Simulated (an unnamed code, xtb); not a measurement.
One start, two levels: [C4H9Si]+ (intended: bonds 1 C–C, 9 C–H, 3 C–Si), every atom displaced at random, sigma 0.20 A.

```xyz
14

C      0.5327     1.4918    -1.7611
C     -0.6550     1.4255    -0.9312
Si    -0.3292    -0.2385     0.2934
C     -1.2686    -0.4722     1.8537
C      1.3535    -1.3009     0.1024
H      1.3643     1.1467    -2.2138
H      0.2503     2.5639    -2.7712
H     -1.3902     1.2012    -1.1164
H     -2.0998    -1.5226     1.6251
H     -0.4320     0.0099     2.5368
H     -2.0363     0.3780     1.8309
H      2.0832    -0.6853     0.3953
H      1.4019    -1.5375    -0.6689
H      1.2253    -2.4599     0.8249
```
Charge +1, spin multiplicity 1.

With GFN2-xTB in xtb the first stationary point (very flat minimum (lowest mode 18 cm⁻¹; its symmetry is not resolved)) lies 269.5 kcal/mol below the start; the intended bonds are there; point group C1.

### Question
What does PBE0/def2-TZVP, restricted in the unnamed code give from the same start?

### Answer
The same connectivity: the first stationary point (minimum) lies 295.8 kcal/mol below the start; the intended bonds are there; point group C1.
Bonds (Å): C1–C2 1.342, C1–H6 1.086, C1–H7 1.086, C2–Si3 1.802, C2–H8 1.087, Si3–C4 1.824, Si3–C5 1.827, C4–H9 1.099, C4–H10 1.092, C4–H11 1.092, C5–H12 1.097, C5–H13 1.089, C5–H14 1.095; angles (°): C2–C1–H6 122.7, C2–C1–H7 121.5, H6–C1–H7 115.8, C1–C2–Si3 121.3, C1–C2–H8 119.4, Si3–C2–H8 119.2, C2–Si3–C4 119.3, C2–Si3–C5 121.3, C4–Si3–C5 119.4, Si3–C4–H9 108.2, Si3–C4–H10 111.9, Si3–C4–H11 111.8, H9–C4–H10 107.3, H9–C4–H11 107.3 (the first ones only).  Bonds are judged by distance (1.2 times the sum of covalent radii, 1.32 for bridging hydrogen, 1.5 where pieces are held stiffly; atoms across a flat four-ring of two O, N, S or halogen bridges, and doubly bridged s-block atoms, are not joined).
